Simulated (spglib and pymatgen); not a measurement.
The cell below is in an arbitrary setting: basis, origin, orientation and order of atoms are not standard.

```
CELL_PARAMETERS angstrom
      5.48664     0.00000    -5.36968
      0.00000     7.71809     0.00000
      0.00000     7.71809     5.36968
ATOMIC_POSITIONS crystal
  Cd 0.06444 0.41265 0.95188
  Cd 0.64234 0.83475 0.02978
  Cd 0.56444 0.42991 0.93462
  Cd 0.14234 0.85201 0.01252
  O  0.30715 0.77415 0.38708
  O  0.13143 0.76485 0.59968
  O  0.63143 0.94373 0.42080
  O  0.30715 0.18075 0.38708
  O  0.80715 0.58299 0.98484
  O  0.80715 0.17639 0.98484
  O  0.57535 0.32093 0.54360
  O  0.07535 0.49981 0.36472
  O  0.39963 0.08827 0.97956
  O  0.89963 0.08391 0.57732
  O  0.89963 0.49051 0.57732
  O  0.39963 0.68167 0.97956
  Ti 0.60339 0.63233 0.48220
  Ti 0.10339 0.63233 0.48220
  Ti 0.60339 0.13233 0.48220
  Ti 0.10339 0.13233 0.48220
```

Task: Determine the space group and list the independent atoms.

Result: Orthorhombic, point group mmm, Pearson symbol oP20; the primitive cell holds 20 atoms. Sites, in one of the equivalent choices of origin:

Space group Pnma (No. 62); a = 5.4866 Å, b = 7.7181 Å, c = 5.3697 Å, α = β = γ = 90.00°

```json
[
 {"atom": "Ti", "site": "4b", "symmetry": "-1", "x": "0.0000", "y": "0.0000", "z": "0.5000"},
 {"atom": "Cd", "site": "4c", "symmetry": ".m.", "x": "0.0390", "y": "0.2500", "z": "0.9914"},
 {"atom": "O", "site": "8d", "symmetry": "1", "x": "0.2038", "y": "0.5467", "z": "0.2011"},
 {"atom": "O", "site": "4c", "symmetry": ".m.", "x": "0.4720", "y": "0.2500", "z": "0.0894"}
]
```

The structure is the DFT-relaxed one (GGA, GGA+U or r2SCAN) of Materials Project entry mp-14550. By spglib and pymatgen, symprec 0.01 Å.
